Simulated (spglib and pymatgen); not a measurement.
## Zr9Re4O3 structure problem

An unreduced description of a crystal follows.

```cif
data_O6Re8Zr18
_chemical_formula_sum 'O6 Re8 Zr18'
_space_group_name_H-M_alt 'P 1'
_space_group_IT_number 1
_cell_length_a 12.10313
_cell_length_b 17.06993
_cell_length_c 12.10313
_cell_angle_alpha 152.174
_cell_angle_beta 138.826
_cell_angle_gamma 27.826
loop_
_space_group_symop_operation_xyz
  'x, y, z'
loop_
_atom_site_label
_atom_site_type_symbol
_atom_site_fract_x
_atom_site_fract_y
_atom_site_fract_z
_atom_site_occupancy
O1 O 0.99743 0.58132 0.69496 1
O2 O 0.49743 0.08132 0.69496 1
O3 O 0.99743 0.08132 0.19496 1
O4 O 0.49743 0.08132 0.19496 1
O5 O 0.49743 0.58132 0.69496 1
O6 O 0.99743 0.58132 0.19496 1
Re1 Re 0.96238 0.22384 0.05244 1
Re2 Re 0.03248 0.93879 0.33749 1
Re3 Re 0.99743 0.08132 0.69496 1
Re4 Re 0.63995 0.22384 0.73001 1
Re5 Re 0.49743 0.58132 0.19496 1
Re6 Re 0.35490 0.61637 0.33749 1
Re7 Re 0.63995 0.54627 0.05244 1
Re8 Re 0.35490 0.93879 0.65991 1
Zr1 Zr 0.34171 0.28418 0.99210 1
Zr2 Zr 0.13934 0.34403 0.15999 1
Zr3 Zr 0.84166 0.43940 0.45768 1
Zr4 Zr 0.70029 0.28418 0.35068 1
Zr5 Zr 0.85551 0.42555 0.83688 1
Zr6 Zr 0.70029 0.92560 0.99210 1
Zr7 Zr 0.29457 0.87846 0.03924 1
Zr8 Zr 0.15320 0.72323 0.93225 1
Zr9 Zr 0.65315 0.87846 0.39782 1
Zr10 Zr 0.53240 0.34403 0.55305 1
Zr11 Zr 0.76014 0.72323 0.53919 1
Zr12 Zr 0.29457 0.23704 0.39782 1
Zr13 Zr 0.23471 0.04635 0.45768 1
Zr14 Zr 0.23471 0.43940 0.85073 1
Zr15 Zr 0.85551 0.81860 0.22993 1
Zr16 Zr 0.46246 0.81860 0.83688 1
Zr17 Zr 0.13934 0.73709 0.55305 1
Zr18 Zr 0.76014 0.11629 0.93225 1
```

Question: What is the symmetry of this crystal? Give space group, standard cell and sites.

Answer: Hexagonal, point group 6/mmm, Pearson symbol hP32; the primitive cell holds 32 atoms. Sites, in one of the equivalent choices of origin:

Space group P6₃/mmc (No. 194); a = b = 8.512 Å, c = 8.604 Å, α = β = 90.00°, γ = 120.00°

```csv
atom,site,symmetry,x,y,z
Zr,6h,mm2,0.0943,0.5471,0.2500
Zr,12k,.m.,0.4046,0.2023,0.0604
Re,6h,mm2,0.1075,0.2150,0.2500
Re,2a,-3m.,0.0000,0.0000,0.0000
O,6g,.2/m.,0.5000,0.5000,0.5000
```

Coordinates from mp-1207437 of the Materials Project (computed, not measured). Analysis: spglib and pymatgen, 0.01 Å.
